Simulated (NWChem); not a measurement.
```json
[
 {"": "A", "SMILES": "O[Si@](F)([SiH3])Cl", "formula": "Si2H4OClF", "geometry optimised at": "PBE0/def2-SVP"},
 {"": "B", "SMILES": "C([SiH3])C#C", "formula": "C3H6Si", "geometry optimised at": "B3LYP/6-31G* (spherical d)"},
 {"": "C", "SMILES": "[SiH2]([Si@@H](O)F)Cl", "formula": "Si2H4OClF", "geometry optimised at": "PBE0/def2-SVP"},
 {"": "D", "SMILES": "C([SiH3])#CC", "formula": "C3H6Si", "geometry optimised at": "B3LYP/6-31G* (spherical d)"}
]
```

Rank by dipole moment, lowest first, as NWChem gives it at CAM-B3LYP/def2-TZVP. Flexible species stand in one conformer each, which need not be the lowest.

B (0.70 D), A (1.01 D), C (1.35 D), D (1.65 D)
